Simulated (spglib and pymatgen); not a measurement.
# NbCl4: a form to analyse

```cif
data_Cl16Nb4
_chemical_formula_sum 'Nb4 Cl16'
_space_group_name_H-M_alt 'C2/m'
_space_group_IT_number 12
_space_group_name_Hall '-C 2y'
_cell_length_a 12.21756
_cell_length_b 6.86211
_cell_length_c 8.39023
_cell_angle_alpha 90.000
_cell_angle_beta 131.166
_cell_angle_gamma 90.000
loop_
_atom_site_label
_atom_site_type_symbol
_atom_site_symmetry_multiplicity
_atom_site_Wyckoff_symbol
_atom_site_fract_x
_atom_site_fract_y
_atom_site_fract_z
_atom_site_occupancy
Nb1 Nb 4 g 0.00000 0.21920 0.00000 1
Cl1 Cl 4 i 0.18125 0.50000 0.15508 1
Cl2 Cl 4 i 0.20832 0.00000 0.17800 1
Cl3 Cl 8 j 0.02370 0.24427 0.29720 1
```

Question: Which lines does a powder of this crystal give with neutron radiation (λ = 1.5401 Å)?

Answer: Simulated powder pattern, neutron, λ = 1.5401 Å (kinematic, ideal powder, no thermal factors, coherent scattering alone; the 30 strongest lines at most, above 1 %, up to 2θ = 90°):

```
2θ (°)  d (Å)  I/Imax (%)                hkl
------  -----  ----------  -----------------
14.01   6.316          20              (001)
14.55   6.083          16           (-2 0 1)
28.23   3.158          14              (002)
29.33   3.041          35           (-4 0 2)
30.63   2.915          16              (201)
32.52   2.750         100              (220)
33.11   2.703          33           (-2 0 3)
33.72   2.655          53           (-2 2 2)
39.13   2.299          16              (400)
41.17   2.190          29           (-4 2 1)
43.11   2.096          27           (-4 0 4)
50.82   1.794          47              (023)
51.18   1.783          18           (-6 0 1)
53.34   1.716          25              (040)
55.67   1.649          48           (-6 2 4)
57.47   1.602          15              (421)
58.99   1.564          17              (203)
60.85   1.521          18           (-8 0 4)
62.01   1.495          15           (-4 2 5)
62.04   1.494          21           (-4 4 2)
64.24   1.448          19  (-2 4 3)+(-8 0 5)
70.91   1.328          22           (-4 4 4)
77.06   1.236          18           (-6 4 1)
79.21   1.208          18           (-8 2 1)
80.36   1.194          15           (-6 0 7)
83.56   1.156          19              (243)
85.17   1.138          21           (-8 4 4)
87.11   1.118          19     (-8 2 7)+(314)
87.87   1.110          17              (260)
88.52   1.103          15           (-2 6 2)
```

The structure is the DFT-relaxed one (GGA, GGA+U or r2SCAN) of Materials Project entry mp-31040. (spglib and pymatgen; tolerance 0.01 Å.)
